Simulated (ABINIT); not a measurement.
Band structure of SrO (Cm, 2 atoms in the cell).

```
SrO
1.0
    0.00000     2.58379     2.58379
    2.58379     0.00000     2.58379
    2.58379     2.58379     0.00000
Sr O
1 1
Direct
  0.49868   0.49862   0.50509
  0.00132   0.00138   0.99491
```

Method: PBE, PAW (JTH v2.0 PBE PAW) (plane waves; ABINIT 10.0.3).

Settings: pseudos = [Sr.GGA_PBE-JTH.xml, O.GGA_PBE-JTH.xml]; ecut = 24 Ha; pawecutdg = 48 Ha; pawxcdev = 0; ixc = 11; occopt = 3; tsmear = 0.00036749 Ha; ngkpt = 8 8 8; nshiftk = 1; shiftk = 0 0 0; potentials = JTH v2.0 PBE PAW; kptopt = 1; nstep = 80.

The starting cell comes from a database of computed structures (which also holds hypothetical and non-ambient phases and stackings), without a prior relaxation at this level. Its atoms were displaced at random from the sites of space group no. 225.

Predict the gap along the standard path and the places of the band edges.

The gap along the path is 3.33 eV, from Γ to X; the smallest direct gap on it is 3.41 eV.

Levels in eV from the top of the valence band on the SCF mesh, bands 5 to 12:
| point | 5 | 6 | 7 | 8 | 9 | 10 | 11 | 12 |
|---|---|---|---|---|---|---|---|---|
| Γ | -14.01 | 0.00 | 0.00 | 0.00 | 3.90 | 6.23 | 6.23 | 6.23 |
| X | -14.36 | -0.43 | -0.09 | -0.09 | 3.33 | 7.73 | 10.13 | 10.20 |
| W | -13.45 | -1.08 | -0.43 | -0.43 | 6.01 | 6.01 | 8.55 | 11.05 |
| K | -13.61 | -0.93 | -0.55 | -0.47 | 4.80 | 7.85 | 8.66 | 10.10 |
| L | -12.86 | -2.11 | -1.08 | -1.08 | 6.53 | 8.29 | 8.81 | 8.83 |
| U | -13.61 | -0.93 | -0.55 | -0.47 | 4.80 | 7.84 | 8.67 | 10.10 |
